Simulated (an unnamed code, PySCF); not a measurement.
FSi, SMILES F[Si] (connectivity only; charge and spin as stated), charge +1, multiplicity 1. Atoms are numbered in the order given.

```xyz
2

Si     0.0000     0.0000    -0.6032
F      0.0000     0.0000     0.9393
```
Charge +1, spin multiplicity 1.

Geometry: B3LYP-D3(BJ)/def2-TZVPD.

Two levels are set side by side: PBE-D3(BJ)/def2-TZVPD (unnamed code) and B3LYP-D3(BJ)/def2-TZVPD (unnamed code). Each level has its own optimised geometry; the coordinates shown are those of the second. Frequencies come from the Hessian of PySCF at each geometry. Differences are taken from unrounded values.

```tsv
quantity	B3LYP-D3(BJ)	PBE-D3(BJ)	PBE-D3(BJ) minus B3LYP-D3(BJ)
bond Si1–F2 (Å)	1.542	1.557	0.014
highest harmonic wavenumber (cm⁻¹)	1018	979	-38
mean harmonic wavenumber (cm⁻¹)	1018	979	-38
zero-point energy (kcal/mol)	1.45	1.40	-0.05
```
